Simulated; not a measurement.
# LuAl6 (built on the sites of a database entry of LaB6): following an unstable mode, part 2 of 3

Wanted: the energy along a soft mode of LuAl6 (built on the sites of a database entry of LaB6) and the structure at the end.

DFT PBEsol, scalar-relativistic, plane waves, PAW.

So far, highest frequency on the path or at a solved wavevector (cm⁻¹): step 2 (response at finite wavevector) 563. Also lowest frequency on the path (cm⁻¹): step 2 -95.3.

The structure was built from a prototype and need not be the compound's stable phase.

## (5) Energy along the mode, all amplitudes (two of the runs are shown above)

An imaginary frequency means negative curvature, so the energy should fall and then rise again as anharmonic terms take over.

Numbers from this step:

```yaml
depth_at_the_lowest_point_sampled: 63.38 meV/atom
largest_atomic_shift_at_that_point: 0.6 Å
```

The energy from the parent by largest atomic shift:

```tsv
largest atomic shift (Å)	energy from the parent (meV/atom)
0.000	0
0.040	-0.567
0.080	-2.25
0.140	-6.72
0.220	-15.7
0.320	-30.0
0.450	-48.7
0.600	-63.4
```

Displacement at unit largest shift by atom:

```tsv
atom	x (Å)	y (Å)	z (Å)	size
Lu1	0.000	0.000	0.000	0.000
Lu2	0.000	0.000	0.000	0.000
Al3	0.000	0.707	-0.707	1.000
Al4	0.000	-0.707	0.707	1.000
Al5	-0.707	0.000	-0.707	1.000
Al6	0.707	0.000	0.707	1.000
Al7	0.000	-0.707	0.707	1.000
Al8	0.000	0.707	-0.707	1.000
Al9	0.707	0.000	0.707	1.000
Al10	-0.707	0.000	-0.707	1.000
Al11	0.707	0.707	0.000	1.000
Al12	-0.707	-0.707	0.000	1.000
Al13	-0.707	-0.707	0.000	1.000
Al14	0.707	0.707	0.000	1.000
```

The lowest of the steps tried is the last one, at 0.6 Å, 63.4 meV/atom below the parent; the bottom of the well need not coincide with a step.

## (6) Relaxation from the frozen mode

Starting from the lowest point found, all atoms and the cell are let go, so that strain and other modes of the same symmetry can join in.

The input, input.yaml:

```yaml
crystal:
  lattice:
    - [6.0931991506, 6.0931991506, 0.0]
    - [6.0931991506, 0.0, 6.0931991506]
    - [6.0931991506, 0.0, -6.0931991506]
  atoms:
    - { symbol: Lu, position: [0.0, 0.5, 0.5] }
    - { symbol: Lu, position: [0.0, 0.0, 0.0] }
    - { symbol: Al, position: [0.5696291157, 0.029266583, 0.5988956987] }
    - { symbol: Al, position: [0.4303708843, 0.6685248145, 0.0988956987] }
    - { symbol: Al, position: [0.1977913975, 0.3314751855, 0.9011043013] }
    - { symbol: Al, position: [0.1977913975, 0.970733417, 0.4011043013] }
    - { symbol: Al, position: [0.4303708843, 0.470733417, 0.9011043013] }
    - { symbol: Al, position: [0.5696291157, 0.8314751855, 0.4011043013] }
    - { symbol: Al, position: [0.8022086025, 0.1685248145, 0.5988956987] }
    - { symbol: Al, position: [0.8022086025, 0.529266583, 0.0988956987] }
    - { symbol: Al, position: [0.5696291157, 0.0988956987, 0.9011043013] }
    - { symbol: Al, position: [0.4303708843, 0.5988956987, 0.4011043013] }
    - { symbol: Al, position: [0.4303708843, 0.4011043013, 0.5988956987] }
    - { symbol: Al, position: [0.5696291157, 0.9011043013, 0.0988956987] }
kpoints:
  mp_grid: { grid: [6, 6, 6] }
hamiltonian:
  xc: pbesol
scf:
  occupations: { method: methfessel_paxton, width: 0.2 }
output:
  forces: true
  stress: true
  eigenvalues: true
relax:
  adjacent_minimum: "off"
  f_tol: 0.002
  max_steps: 120
  cell: { stress_tol: 0.03 }
```

Run with:

```bash
$ dft run input.yaml --threads 8 --pin off --max-ram 14336MiB --backend cpu --events-out ev --progress --plain --runs-dir out
```

Numbers of over 12 decimals in the logs are rounded to 6 here.

Output:

```text
[...]
Crystal: 14 atoms, lattice volume = 452.445 Å³
Basis set: ecut = 420 eV, 8801 PW (Γ), exchange–correlation on 120×120×120 points (8 copies of the dense FFT grid, shifted against one another)
Bands: 57, of which v1, the nominal top of the filled ones, is band 43 counted from 1 (42 counted from 0)
Symmetry: 12 space group operations
[...]
k-points: 32 of 216
[...]
SCF iter   1: F=—  HF=-35506.387787 eV  |F-HF|=—  |Δ(HF+E_count)|=         —  Δρ=2.32e-3  dr2=4.05e-2  ethr=1.77e-3  ⟨swp⟩=7.7  Hψ=8028  notcnv=0
[...]
SCF iter   8: F=-35506.385064 eV  HF=-35506.385064 eV  |F-HF|=4.07e-8  |Δ(HF+E_count)|=   1.67e-7  S|Δr|=    0.00e0  Δρ=2.10e-6  dr2=4.86e-8  ethr=1.16e-10  ⟨swp⟩=13.6  Hψ=8922  notcnv=0
SCF 1 converged in 8 iterations: F = -35506.385064 eV  dr2 = 4.86e-8
[...]
relax step   1: F+E_penalty+E_count = -35506.38506381 eV  Δ(F+E_penalty+E_count) = +0.000e0 eV  max|allowed force component| = 1.056e0 eV/Å  Δτ_max = 0.0000 Å  P = -3.305 GPa  Ω = 452.445 Å³  (8 SCF iters, dr2 threshold 1.00e-7 eV, accepted)
Crystal: 14 atoms, lattice volume = 403.017 Å³
Basis set: ecut = 420 eV, 7871 PW (Γ), exchange–correlation on 120×120×120 points (8 copies of the dense FFT grid, shifted against one another)
[...]
iter 1 solved again at ethr=8.46e-4 eV; its pass at ethr=3.10e-3 eV (dr2=7.28e-1 eV) is discarded
[...]
SCF iter   8: F=-35508.047614 eV  HF=-35508.047615 eV  |F-HF|=5.57e-8  |Δ(HF+E_count)|=   1.74e-7  S|Δr|=    0.00e0  Δρ=5.12e-6  dr2=2.44e-7  ethr=1.63e-9  ⟨swp⟩=14.6  Hψ=11785  notcnv=0
SCF 2 converged in 8 iterations: F = -35508.047614 eV  dr2 = 2.44e-7
relax step   2: F+E_penalty+E_count = -35508.04761445 eV  Δ(F+E_penalty+E_count) = -1.663e0 eV  max|allowed force component| = 4.122e-1 eV/Å  Δτ_max = 0.1556 Å  P = -0.997 GPa  Ω = 403.017 Å³  energy of the carried Pulay correction = +9.716e-3 eV  (8 SCF iters, dr2 threshold 1.40e-6 eV, accepted)
Crystal: 14 atoms, lattice volume = 373.876 Å³
Basis set: ecut = 420 eV, 7295 PW (Γ), exchange–correlation on 120×120×120 points (8 copies of the dense FFT grid, shifted against one another)
[...]
SCF iter   8: F=-35509.385085 eV  HF=-35509.385085 eV  |F-HF|=2.31e-7  |Δ(HF+E_count)|=   2.45e-7  S|Δr|=    0.00e0  Δρ=4.12e-6  dr2=9.40e-8  ethr=1.35e-9  ⟨swp⟩=5.0  Hψ=7006  notcnv=0
SCF 3 converged in 8 iterations: F = -35509.385085 eV  dr2 = 9.40e-8
relax step   3: F+E_penalty+E_count = -35509.38508475 eV  Δ(F+E_penalty+E_count) = -1.337e0 eV  max|allowed force component| = 4.290e-1 eV/Å  Δτ_max = 0.1955 Å  P = -0.603 GPa  Ω = 373.876 Å³  energy of the carried Pulay correction = +1.599e-2 eV  (8 SCF iters, dr2 threshold 1.40e-6 eV, accepted)
[... from here on, the SCF cycles and remarks between the steps are left out ...]
relax step   4: F+E_penalty+E_count = -35510.56452941 eV  Δ(F+E_penalty+E_count) = -1.179e0 eV  max|allowed force component| = 4.211e-1 eV/Å  Δτ_max = 0.1949 Å  P = -0.514 GPa  Ω = 351.626 Å³  energy of the carried Pulay correction = +2.109e-2 eV  (8 SCF iters, dr2 threshold 1.40e-6 eV, accepted)
relax step   5: F+E_penalty+E_count = -35511.92793815 eV  Δ(F+E_penalty+E_count) = -1.363e0 eV  max|allowed force component| = 4.945e-1 eV/Å  Δτ_max = 0.1878 Å  P = -0.771 GPa  Ω = 330.431 Å³  energy of the carried Pulay correction = +2.622e-2 eV  (8 SCF iters, dr2 threshold 1.40e-6 eV, accepted)
relax step   6: F+E_penalty+E_count = -35513.29482427 eV  Δ(F+E_penalty+E_count) = -1.367e0 eV  max|allowed force component| = 5.508e-1 eV/Å  Δτ_max = 0.1327 Å  P = -1.083 GPa  Ω = 313.357 Å³  energy of the carried Pulay correction = +3.056e-2 eV  (7 SCF iters, dr2 threshold 1.40e-6 eV, accepted)
relax step   7: F+E_penalty+E_count = -35514.70767060 eV  Δ(F+E_penalty+E_count) = -1.413e0 eV  max|allowed force component| = 5.678e-1 eV/Å  Δτ_max = 0.1198 Å  P = -1.031 GPa  Ω = 296.074 Å³  energy of the carried Pulay correction = +3.515e-2 eV  (9 SCF iters, dr2 threshold 1.40e-6 eV, accepted)
relax step   8: F+E_penalty+E_count = -35516.00799840 eV  Δ(F+E_penalty+E_count) = -1.300e0 eV  max|allowed force component| = 5.875e-1 eV/Å  Δτ_max = 0.1148 Å  P = -0.738 GPa  Ω = 280.902 Å³  energy of the carried Pulay correction = +3.935e-2 eV  (8 SCF iters, dr2 threshold 1.40e-6 eV, accepted)
relax step   9: F+E_penalty+E_count = -35517.06779423 eV  Δ(F+E_penalty+E_count) = -1.060e0 eV  max|allowed force component| = 2.913e-1 eV/Å  Δτ_max = 0.1930 Å  P = +1.500 GPa  Ω = 260.151 Å³  energy of the carried Pulay correction = +4.539e-2 eV  (8 SCF iters, dr2 threshold 1.40e-6 eV, accepted)
relax step  10: F+E_penalty+E_count = -35517.23025168 eV  Δ(F+E_penalty+E_count) = -1.625e-1 eV  max|allowed force component| = 3.172e-2 eV/Å  Δτ_max = 0.1002 Å  P = -0.397 GPa  Ω = 265.819 Å³  energy of the carried Pulay correction = +4.371e-2 eV  (7 SCF iters, dr2 threshold 1.40e-6 eV, accepted)
relax step  11: F+E_penalty+E_count = -35517.23450821 eV  Δ(F+E_penalty+E_count) = -4.257e-3 eV  max|allowed force component| = 1.651e-2 eV/Å  Δτ_max = 0.0109 Å  P = +0.134 GPa  Ω = 263.747 Å³  energy of the carried Pulay correction = +4.432e-2 eV  (6 SCF iters, dr2 threshold 9.73e-7 eV, accepted)
relax step  12: F+E_penalty+E_count = -35517.23484321 eV  Δ(F+E_penalty+E_count) = -3.350e-4 eV  max|allowed force component| = 4.333e-3 eV/Å  Δτ_max = 0.0050 Å  P = -0.024 GPa  Ω = 264.238 Å³  energy of the carried Pulay correction = +4.418e-2 eV  (7 SCF iters, dr2 threshold 4.83e-8 eV, accepted)
relax step  13: F+E_penalty+E_count = -35517.23491620 eV  Δ(F+E_penalty+E_count) = -7.299e-5 eV  max|allowed force component| = 9.941e-5 eV/Å  Δτ_max = 0.0011 Å  P = -0.002 GPa  Ω = 264.191 Å³  energy of the carried Pulay correction = +4.419e-2 eV  (8 SCF iters, dr2 threshold 2.59e-9 eV, accepted)
relax step  14: F+E_penalty+E_count = -35517.22781310 eV  Δ(F+E_penalty+E_count) = +7.103e-3 eV  max|allowed force component| = 1.371e-4 eV/Å  Δτ_max = 0.0000 Å  P = -0.043 GPa  Ω = 264.191 Å³  stress off target by 4.51e-2 GPa  SCF on the basis re-selected at this cell (its energy is not comparable with the rows above)  (7 SCF iters)
relax step  15: F+E_penalty+E_count = -35517.22789221 eV  Δ(F+E_penalty+E_count) = -7.911e-5 eV  max|allowed force component| = 6.676e-4 eV/Å  Δτ_max = 0.0002 Å  P = +0.008 GPa  Ω = 264.002 Å³  energy of the carried Pulay correction = +5.922e-5 eV  (6 SCF iters, dr2 threshold 5.08e-9 eV, accepted)
[...]
SCF iter   1: F=—  HF=-35517.227865 eV  |F-HF|=—  |Δ(HF+E_count)|=         —  Δρ=8.59e-7  dr2=8.38e-10  ethr=9.45e-8  ⟨swp⟩=3.9  Hψ=15560  notcnv=0
eigensolver tolerance schedule: the retry pair's looser diagonalisation over-reported the residual by 97009.80 of it (diagonalisation noise at an unbounded share of the residual, at the tolerance the schedule requests for it); recorded, not acted on — ethr = c·dr2/N_el stays at c = 1.0e-1
SCF iter   2: F=—  HF=-35517.227830 eV  |F-HF|=—  |Δ(HF+E_count)|=   3.50e-5  S|Δr|=    0.00e0  Δρ=1.04e-6  dr2=1.67e-9  ethr=1.00e-12  ⟨swp⟩=4.5  Hψ=6216  notcnv=0
[...]
SCF iter   4: F=-35517.227830 eV  HF=-35517.227830 eV  |F-HF|=3.64e-11  |Δ(HF+E_count)|=  2.91e-11  S|Δr|=    0.00e0  Δρ=1.03e-7  dr2=1.84e-11  ethr=1.00e-12  ⟨swp⟩=8.5  Hψ=10111  notcnv=0
SCF 16 converged in 4 iterations: F = -35517.227830 eV  dr2 = 1.84e-11
relax step  16: F+E_penalty+E_count = -35517.22783028 eV  Δ(F+E_penalty+E_count) = +6.194e-5 eV  max|allowed force component| = 6.727e-4 eV/Å  Δτ_max = 0.0000 Å  P = +0.008 GPa  Ω = 264.002 Å³  stress off target by 9.77e-3 GPa  SCF on the basis re-selected at this cell (its energy is not comparable with the rows above)  (4 SCF iters)
[...]
SCF converged after 4 iterations
[...]
Free energy (F): -35517.227830 eV
[...]
Internal energy: -35517.239567 eV  (E = F + TS)
E sigma→0 (E₀):  -35517.230764 eV
Entropy (-TS):   0.011737 eV (0.838 meV/atom)
Fermi energy:    8.461324 eV
[...]
--- Forces (eV/Å), atoms counted from 1 ---
  atom   1  Lu    -0.00000000     0.00000000     0.00000000
  atom   2  Lu     0.00000000    -0.00000000    -0.00000000
  atom   3  Al     0.00058918    -0.00067270     0.00007381
  atom   4  Al     0.00058918     0.00007381    -0.00067270
  atom   5  Al     0.00007381     0.00058918     0.00067270
  atom   6  Al    -0.00067270     0.00058918    -0.00007381
  atom   7  Al    -0.00058918     0.00067270    -0.00007381
  atom   8  Al    -0.00058918    -0.00007381     0.00067270
  atom   9  Al    -0.00007381    -0.00058918    -0.00067270
  atom  10  Al     0.00067270    -0.00058918     0.00007381
  atom  11  Al    -0.00067270    -0.00007381     0.00058918
  atom  12  Al     0.00007381     0.00067270     0.00058918
  atom  13  Al     0.00067270     0.00007381    -0.00058918
  atom  14  Al    -0.00007381    -0.00067270    -0.00058918
  max |Σ_I F_I| component: 1.39e-17 eV/Å
--- Stress (GPa, compression-positive) ---
        0.007516       0.002257       0.002257
        0.002257       0.007516      -0.002257
        0.002257      -0.002257       0.007516
  P = ⅓ Tr σ = 0.0075 GPa (0.075 kbar)
--- Band table (eV; the first three rows and the last of 32) ---
  k-point 0: bands = [... 39 lower, 7.7354, 7.8444, 8.5788, 8.5788, 9.2306, 9.2306, 10.3239, 10.3239, ... 10 higher]
  k-point 1: bands = [... 39 lower, 7.9979, 8.1830, 8.5543, 8.5543, 9.2127, 9.2127, 9.2888, 9.2888, ... 10 higher]
  k-point 2: bands = [... 39 lower, 8.2852, 8.2852, 8.4584, 8.5998, 8.6507, 8.6507, 8.9455, 8.9455, ... 10 higher]
  k-point 31: bands = [... 39 lower, 7.2271, 7.7918, 7.7918, 8.1360, 8.1360, 9.1592, 9.1592, 9.4939, ... 10 higher]
--- Relaxed structure (14 steps of the walk, 14 accepted, 2 SCFs on fresh bases) ---
  F+E_penalty+E_count = -35517.22783028 eV   max|allowed force component| = 6.727e-4 eV/Å   (the final SCF, on the basis selected at the relaxed cell)
  cell:  # Å, volume = 264.0024 Å³
    - [5.555955, 5.555955, 2.7755575615628914e-16]
    - [5.555955, 1.1102230246251565e-16, 5.555955]
    - [4.702801, 0.853154, -4.702801]
  atoms:
    - { symbol: Lu, position: [6.071532165918825e-18, 0.500000, 0.500000] }
    - { symbol: Lu, position: [-8.159656804389308e-19, -4.340378191119852e-19, -3.1583718316055077e-19] }
    - { symbol: Al, position: [0.774972, -0.065445, 0.515510] }
    - { symbol: Al, position: [0.419045, 0.790482, 0.015510] }
    - { symbol: Al, position: [0.225037, 0.209518, 0.984490] }
    - { symbol: Al, position: [0.225037, 1.065445, 0.484490] }
    - { symbol: Al, position: [0.225028, 0.565445, 0.984490] }
    - { symbol: Al, position: [0.580955, 0.709518, 0.484490] }
    - { symbol: Al, position: [0.774963, 0.290482, 0.515510] }
    - { symbol: Al, position: [0.774963, 0.434555, 0.015510] }
    - { symbol: Al, position: [0.580955, 0.209527, 0.984490] }
    - { symbol: Al, position: [0.225028, 0.709527, 0.484490] }
    - { symbol: Al, position: [0.419045, 0.290473, 0.515510] }
    - { symbol: Al, position: [0.774972, 0.790473, 0.015510] }
```

Run time: 1.9 min. Hardware: 8 threads of Arm Neoverse V2, shared host; peak memory 1.9 GiB; 15 min of CPU time.

The steps of the relaxation:

```tsv
step	energy less that of the first step (eV)	largest force component (eV/Å)	pressure (GPa)	volume (Å³)
1	0.0000	1.0556	-3.30	452.45
2	-1.6626	0.4122	-1.00	403.02
3	-3.0000	0.4290	-0.60	373.88
4	-4.1795	0.4211	-0.51	351.63
5	-5.5429	0.4945	-0.77	330.43
6	-6.9098	0.5508	-1.08	313.36
7	-8.3226	0.5678	-1.03	296.07
8	-9.6229	0.5875	-0.74	280.90
9	-10.6827	0.2913	1.50	260.15
10	-10.8452	0.0317	-0.40	265.82
11	-10.8494	0.0165	0.13	263.75
12	-10.8498	0.0043	-0.02	264.24
13	-10.8499	0.0001	0.00	264.19
14*	-10.8427	0.0001	-0.04	264.19
15	-10.8428	0.0007	0.01	264.00
16*	-10.8428	0.0007	0.01	264.00
```

Relaxation steps marked * repeat the geometry before them on a plane-wave basis chosen anew for their cell, so energy and pressure can jump there.

The run keeps the 12 symmetry operations that it works with, so distortions that break them were not tested.

```tsv
cell as run	before	after	change
a (Å)	8.617	7.857	-8.8 %
b (Å)	8.617	7.857	-8.8 %
c (Å)	8.617	6.705	-22.2 %
β (°)	60.00	54.13	-9.8 %
volume (Å³/atom)	32.32	18.86	-41.6 %
```

The atoms that moved most (Å, as changes of fractional coordinates times the final cell):

```tsv
atom	dx	dy	dz	length
Al4	0.223	-0.134	1.070	1.101
Al9	0.134	-0.223	1.070	1.101
Al14	0.134	1.070	-0.223	1.101
Al3	0.223	1.070	-0.134	1.101
Al5	-0.134	0.223	-1.070	1.101
Al12	-0.134	-1.070	0.223	1.101
Al7	-0.223	-1.070	0.134	1.101
Al8	-0.223	0.134	-1.070	1.101
```

The relaxed structure:

```xyz
14
Lattice="5.5560 5.5560 0.0000 5.5560 0.0000 5.5560 4.7028 0.8532 -4.7028" Properties=species:S:1:pos:R:3 pbc="T T T"
Lu    5.1294    0.4266    0.4266
Lu    0.0000    0.0000    0.0000
Al    6.3664    4.7455   -2.7880
Al    6.7930    2.3414    4.3189
Al    7.0442    2.0902   -3.4658
Al    9.4483    1.6636    3.6411
Al    9.0217    2.0902   -1.4883
Al    9.4483    3.6411    1.6636
Al    8.3439    4.7455   -0.8104
Al    6.7930    4.3189    2.3414
Al    9.0217    4.0677   -3.4657
Al    7.4708    1.6636    1.6636
Al    6.3664    2.7680   -0.8105
Al    8.7705    4.3189    4.3189
```

This step gave:

* pressure: 0.007516 GPa
* volume per atom: 18.86 Å³

The distorted start has space group R-3c; the relaxation ends in R-3m.

## (7) The new phase in its own primitive cell

The relaxed structure is symmetrised, reduced to its primitive cell and relaxed tightly, as its phonons need.

System of this step: LuAl6 (built on the sites of a database entry of LaB6). It takes space group R-3m (No. 166, trigonal). Conventional cell: a = 7.857 Å, b = 7.857 Å, c = 7.407 Å, α = 90.00°, β = 90.00°, γ = 120.00°. Lu has 12 Al at 2.92 to 3.01 Å nearest. Nearest to Al lie 7 Al at 2.80 to 2.93 Å and 2 Lu at 2.92 to 3.01 Å. Farther neighbours are not listed.

The input, input.yaml:

```yaml
crystal:
  lattice:
    - [3.9286536501, 2.2682092424, 2.4688791728]
    - [-3.9286536501, 2.2682092424, 2.4688791728]
    - [0.0, -4.5364184849, 2.4688791728]
  atoms:
    - { symbol: Lu, position: [0.0, 0.0, 0.0] }
    - { symbol: Al, position: [0.7749676504, 0.7749676504, 0.4190448027] }
    - { symbol: Al, position: [0.4190448027, 0.7749676504, 0.7749676504] }
    - { symbol: Al, position: [0.2250323496, 0.5809551973, 0.2250323496] }
    - { symbol: Al, position: [0.2250323496, 0.2250323496, 0.5809551973] }
    - { symbol: Al, position: [0.5809551973, 0.2250323496, 0.2250323496] }
    - { symbol: Al, position: [0.7749676504, 0.4190448027, 0.7749676504] }
kpoints:
  mp_grid: { grid: [9, 9, 9] }
hamiltonian:
  xc: pbesol
scf:
  occupations: { method: methfessel_paxton, width: 0.2 }
output:
  forces: true
  stress: true
  eigenvalues: true
relax:
  adjacent_minimum: "off"
  f_tol: 0.001
  max_steps: 60
  cell: { stress_tol: 0.01 }
```

Output:

```text
[...]
Crystal: 7 atoms, lattice volume = 132.001 Å³
Basis set: ecut = 420 eV, 2571 PW (Γ), exchange–correlation on 72×72×72 points (8 copies of the dense FFT grid, shifted against one another)
Bands: 29, of which v1, the nominal top of the filled ones, is band 22 counted from 1 (21 counted from 0)
Symmetry: 12 space group operations
[...]
k-points: 85 of 729
[...]
- [-3.930159, 2.269079, 2.466992]
    - [0, -4.538157, 2.466992]
  atoms:
    - { symbol: Lu, position: [0, 0, 0] }
    - { symbol: Al, position: [0.775832, 0.775832, 0.418736] }
    - { symbol: Al, position: [0.418736, 0.775832, 0.775832] }
    - { symbol: Al, position: [0.224168, 0.581264, 0.224168] }
    - { symbol: Al, position: [0.224168, 0.224168, 0.581264] }
    - { symbol: Al, position: [0.581264, 0.224168, 0.224168] }
    - { symbol: Al, position: [0.775832, 0.418736, 0.775832] }
[key lines of the parts left out:]
SCF converged after 5 iterations
Free energy (F): -17758.612021 eV
Fermi energy:    8.484494 eV
P = ⅓ Tr σ = -0.0007 GPa (-0.007 kbar)
```

It took 15 s on 8 threads; peak memory 0.72 GiB; 1.9 min of CPU time.

Step by step:

```tsv
step	energy less that of the first step (eV)	largest force component (eV/Å)	pressure (GPa)	volume (Å³)
1	0.0000	0.0478	0.04	132.00
2	-0.0008	0.0214	0.08	131.85
3	-0.0010	0.0007	-0.01	132.03
4	-0.0010	0.0012	0.00	132.01
5	-0.0010	0.0000	0.00	132.00
6*	-0.0010	0.0000	0.00	132.00
```

Relaxation steps marked * repeat the geometry before them on a plane-wave basis chosen anew for their cell, so energy and pressure can jump there.

The run keeps the 12 symmetry operations that it works with, so distortions that break them were not tested.

```tsv
conventional cell, symmetrised	before	after	change
a (Å)	7.857	7.860	+0.0 %
b (Å)	7.857	7.860	+0.0 %
c (Å)	7.407	7.401	-0.1 %
volume (Å³/atom)	18.86	18.86	+0.0 %
```

Numbers from this step:

- pressure: -7.38e-4 GPa

The largest force component left is 0.032 meV/Å and the pressure is -0.001 GPa, within the tolerances set. The cell now holds 18.86 Å³/atom.

(Continued in part 3 of 3.)

[Logs are printed without paths, hosts, clocks, repeated set-up lines and the standing remarks that a program may print on its own settings, such as how far it seeks lower states.]

[Hosts, paths, dates, database ids (printed as entryN), source tags and the programs' standing remarks are cut or masked in the printed files.]
